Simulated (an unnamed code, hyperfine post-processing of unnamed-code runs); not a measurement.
# Hyperfine shifts in Li4V3SiO10 from spin-polarised DFT, part 2 of 2

How far does V shift the 7Li, 29Si and 17O resonances of Li4V3SiO10 at 330 K?

DFT, PBEsol+U, plane-wave PAW, default files, collinear spin, scalar-relativistic.

So far. Step 2 (The ferromagnetic state): Spin density in the ac plane at fractional y = 0.338, with atoms of O and Li within 0.2 Å of it.

## Step 3: One ion reversed at a time

Above the ordering point the moments are not free: their couplings set the Weiss constant, which scales every shift. Reversing one ion measures these couplings, and shows at once how much of each shift that ion sends.

input.yaml reads:

```yaml
crystal:
  lattice:
    - [5.130328, 0.0, 0.0]
    - [-0.012902, 6.049012, 0.0]
    - [-2.559259, -0.065487, 7.900624]
  atoms:
    - { symbol: V, position: [0.9225735672, 0.8304974386, 0.702416725], spin: -0.8 }
    - { symbol: V, position: [0.2090745591, 0.1598323488, 0.2853053916], spin: 0.7 }
    - { symbol: V, position: [0.434014714, 0.1604217632, 0.7212919004], spin: 0.7 }
    - { symbol: Si, position: [0.709978703, 0.8489754209, 0.2772057647] }
    - { symbol: O, position: [0.00643518, 0.8952078876, 0.2401997589] }
    - { symbol: O, position: [0.2919428029, 0.8905505361, 0.7547605483] }
    - { symbol: O, position: [0.7761649984, 0.7786149274, 0.4776319255] }
    - { symbol: O, position: [0.8895423288, 0.6521651246, 0.8537471491] }
    - { symbol: O, position: [0.5366740945, 0.6642302067, 0.1465203982] }
    - { symbol: O, position: [0.0329509536, 0.3411072998, 0.1353751735] }
    - { symbol: O, position: [0.3978708545, 0.3380609489, 0.8742778275] }
    - { symbol: O, position: [0.2726306123, 0.2316295285, 0.5016465984] }
    - { symbol: O, position: [0.543126007, 0.0895209662, 0.2508734996] }
    - { symbol: O, position: [0.794933758, 0.1023035096, 0.7510308083] }
    - { symbol: Li, position: [0.5213434248, 0.6617784079, 0.9020289487] }
    - { symbol: Li, position: [0.1372262679, 0.6630521681, 0.113319378] }
    - { symbol: Li, position: [0.6287807691, 0.3533108664, 0.1222508639] }
    - { symbol: Li, position: [0.018736405, 0.3387416509, 0.8901183405] }
magnetization:
  spin_polarized: true
kpoints:
  mp_grid: { grid: [5, 4, 3] }
scf:
  lower_state_search: "off"
  occupations: { method: fermi_dirac, width: 0.02 }
hamiltonian:
  xc: pbesol
  hubbard: [{ species: V, l: d, u_eff: 3.25 }]
output:
  efg:
    contact_densities: true
    quadrupole_moments_barn: { V: -0.052, O: -0.02558, Li: -0.0401 }
  forces: false
```

Started as:

```sh
$ dft run input.yaml --threads 4 --pin off --max-ram 16384MiB --backend cpu --events-out ev --progress --plain --runs-dir out
```

The log of the run:

```text
[a pick of lines, long numbers rounded; other set-up, energy and force rows are left out]
[...]
atom   1  V  V_zz =    -4.356020   η = 0.7238   by run symmetry: allowed   C_q = +5.4771 MHz
[...]
atom   2  V  V_zz =    +4.789910   η = 0.9305   by run symmetry: allowed   C_q = -6.0226 MHz
[...]
atom   3  V  V_zz =    +6.130225   η = 0.3378   by run symmetry: allowed   C_q = -7.7079 MHz
[...]
atom   4  Si V_zz =    -2.697335   η = 0.1384   by run symmetry: allowed
[...]
atom   5  O  V_zz =    +5.681497   η = 0.4301   by run symmetry: allowed   C_q = -3.5141 MHz
[...]
atom   6  O  V_zz =    +3.745907   η = 0.1095   by run symmetry: allowed   C_q = -2.3169 MHz
[...]
atom   7  O  V_zz =    +6.248390   η = 0.3018   by run symmetry: allowed   C_q = -3.8648 MHz
[...]
atom   8  O  V_zz =    -1.583424   η = 0.1066   by run symmetry: allowed   C_q = +0.9794 MHz
[...]
atom   9  O  V_zz =    +4.703746   η = 0.1631   by run symmetry: allowed   C_q = -2.9094 MHz
[...]
atom  10  O  V_zz =    -2.001228   η = 0.1494   by run symmetry: allowed   C_q = +1.2378 MHz
[...]
atom  11  O  V_zz =    -1.468366   η = 0.3516   by run symmetry: allowed   C_q = +0.9082 MHz
[...]
atom  12  O  V_zz =    +3.083429   η = 0.9624   by run symmetry: allowed   C_q = -1.9072 MHz
[...]
atom  13  O  V_zz =    +5.585748   η = 0.5857   by run symmetry: allowed   C_q = -3.4549 MHz
[...]
atom  14  O  V_zz =    +3.362775   η = 0.1135   by run symmetry: allowed   C_q = -2.0799 MHz
[...]
atom  15  Li V_zz =    +0.100433   η = 0.7955   by run symmetry: allowed   C_q = -0.0974 MHz
[...]
atom  16  Li V_zz =    -0.111998   η = 0.9677   by run symmetry: allowed   C_q = +0.1086 MHz
[...]
atom  17  Li V_zz =    -0.117013   η = 0.4658   by run symmetry: allowed   C_q = +0.1135 MHz
[...]
atom  18  Li V_zz =    +0.055787   η = 0.7531   by run symmetry: allowed   C_q = -0.0541 MHz
[...]
Occupation matrices written to <dir>
```

Wall time 53 s (4 threads of AMD EPYC 9R14 (Zen 4), shared host); peak memory 1.5 GiB.

The parallel state has -15706.0945 eV at zero smearing. Each flip reverses one ion with all its periodic images. It gives an energy and, by half the change of the contact field, the share of that set of ions in each shift at 330 K (ppm; atoms of one site can get unlike shares):

```tsv
atom reversed	energy (eV)	change (meV)	Li(1)	Li(2)	Li(3)	Li(4)	Si	O(1)	O(2)
V1	-15706.0274	67.1	-38	30	-0.8	60	947	47	95
V2	-15706.0727	21.9	-1.1	57	-0.6	51	4520	-1030	-72
V3	-15706.0043	90.2	56	-2.0	38	2.0	-48	-89	-1020
```

In mean-field theory Θ = ΔE (S + 1) / (6 S k_B), as a plain mean over the flips, not weighted by how often each ion occurs: Θ = 347 K. Couplings between an ion and its own images are missing, but in this cell they lie beyond the nearest magnetic neighbours. Θ = 0 is used for the shifts.

## Step 4: Other levels of theory

Spin transfer to the ligands hangs on how far the functional delocalises the open shell, so other levels show how much the fields depend on it.

Contact fields (T) with all moments parallel; times on 4 threads of AMD EPYC 9R14 (Zen 4), shared host.

```tsv
level	moment (μB)	time	Li(1)	Li(2)	Li(3)	Li(4)	Si	O(1)
PBEsol +U V 3.25 eV	3.00	49 s	0.00843	0.0418	0.0178	0.0543	2.67	-0.526
PBEsol +U V 2 eV	3.00	42 s	0.0105	0.0490	0.0230	0.0619	2.92	-0.415
LDA +U V 4 eV	3.00	46 s	0.0139	0.0437	0.0172	0.0579	2.56	-0.673
```

## Step 5: Scaling to the paramagnet

The shift is δ = B · g μB (S + 1) / (3 k_B (T − Θ)) with g = 2; at 330 K and Θ = 0 K one tesla gives 2035 ppm. The anisotropy is a sum over point dipoles on the V ions, scaled alike; on atoms bound to V, spin in their own p shell adds an anisotropy that this leaves out.

```tsv
site	nucleus	δ_iso (ppm)	reduced anisotropy (ppm)	asymmetry
Li(1)	7Li	17	-82	0.98
Li(2)	7Li	85	-153	0.37
Li(3)	7Li	36	-104	0.18
Li(4)	7Li	111	19	0.89
Si	29Si	5440	-57	0.01
O(1)	17O	-1070	493	0.27
O(2)	17O	-984	818	0.54
O(3)	17O	-772	562	0.04
O(4)	17O	-1190	742	0.03
O(5)	17O	-44	-54	0.24
O(6)	17O	-1050	755	0.08
O(7)	17O	-1160	729	0.03
O(8)	17O	-897	1080	0.11
O(9)	17O	490	577	0.33
O(10)	17O	-942	816	0.54
```

The reduced anisotropy is δ_zz − δ_iso, with zz the principal value farthest from δ_iso. The Weiss constant adds its own doubt: exchange couplings from semilocal functionals with a U can miss even their sign, and a Θ lower by 100 K would lower every shift by 23 %.

7Li MAS at 11.7 T (193.6 MHz), 20 kHz, 330 K; contact and dipolar shift alone, no orbital or quadrupolar part; lines under 1.5 % of the strongest are left out. NMR lines, with heights relative to the strongest:

```tsv
position (ppm)	label	intensity
-121.6	Li(2) -2	3.2
-86.1	Li(1) -1	5.2
-67.1	Li(3) -1	5.3
-18.3	Li(2) -1	10
17.2	Li(1) centre	89
36.2	Li(3) centre	86
85.0	Li(2) centre	71
110.6	Li(4) centre	100
120.5	Li(1) +1	5.2
139.5	Li(3) +1	7.1
188.3	Li(2) +1	14
```

17O MAS at 11.7 T (67.6 MHz), 20 kHz, 330 K; contact and dipolar shift alone, no orbital or quadrupolar part; the isotropic lines and the strongest sidebands, 30 of 53 lines. NMR lines, with heights relative to the strongest:

```tsv
position (ppm)	label	intensity
-1489.2	O(8) -2	12
-1481.6	O(4) -1	31
-1456.4	O(7) -1	30
-1367.3	O(1) -1	17
-1347.4	O(6) -1	31
-1280.1	O(2) -1	30
-1237.9	O(10) -1	30
-1193.2	O(8) -1	36
-1185.5	O(4) centre	40
-1160.4	O(7) centre	42
-1071.2	O(1) centre	66
-1068.1	O(3) -1	21
-1051.4	O(6) centre	39
-984.0	O(2) centre	31
-941.9	O(10) centre	31
-897.2	O(8) centre	19
-889.5	O(4) +1	13
-864.4	O(7) +1	13
-775.2	O(1) +1	11
-772.0	O(3) centre	59
-755.3	O(6) +1	13
-688.0	O(2) +1	17
-645.8	O(10) +1	17
-476.0	O(3) +1	12
-391.9	O(2) +2	11
-305.1	O(8) +2	15
-43.9	O(5) centre	100
194.4	O(9) -1	22
490.4	O(9) centre	56
786.5	O(9) +1	13
```

## Step 6: Summary of results

```
spin of V                                    : 0.50
Weiss constant, mean field (rough, not used) : 347 K
7Li contact shift at 330 K, Θ = 0 K          : 17, 85, 36, 111 ppm
29Si contact shift at 330 K, Θ = 0 K         : 5440 ppm
```

At 330 K the V moments shift 7Li on Li(1) by 17 ppm, 7Li on Li(2) by 85 ppm, 7Li on Li(3) by 36 ppm, 7Li on Li(4) by 111 ppm, 29Si on Si by 5440 ppm and 17O on O(1) by -1070 ppm, scaled with a pure Curie law. No measured Weiss constant is at hand, and the one from single flips is too rough to scale with, so the shifts are given for a pure Curie law; the couplings found are strong, so their size is uncertain by a factor of two or more. Over the levels shown that keep the moment, the field at Li(1) runs from 0.00843 T (PBEsol +U V 3.25 eV) to 0.0139 T (LDA +U V 4 eV). 1 further run of this session (trial settings, or flips that did not finish) is not shown. All this holds only well above the ordering temperature and the strongest exchange, neither of which is computed. The orbital (chemical) shift and the pseudocontact shift from g anisotropy are not included. The moment is taken as spin only; V in this state can carry an orbital part, which tends to lower the real effective moment. Couplings this strong may order the moments above this temperature, where no paramagnetic shift is seen. For anions bound to the magnetic ion the point-dipole anisotropy lacks the spin in their own p orbitals, and their lines are broad and relax fast. On O(2), O(3), O(4), O(5), O(6) and O(7) and others total and valence fields differ by over a quarter of the total (by up to 1.9 times the total); that core part hangs on the functional and on the program's treatment of the cores, and where it exceeds the total neither size nor sign of the shift is settled. The dipole sum is for a spherical crystallite; bulk susceptibility, which broadens real lines, and quadrupolar couplings are left out.

[Logs are printed without paths, hosts, clocks, repeated set-up lines and the standing remarks that a program may print on its own settings, such as how far it seeks lower states.]

[Hosts, paths, dates, database ids (printed as entryN), source tags and the programs' standing remarks are cut or masked in the printed files.]
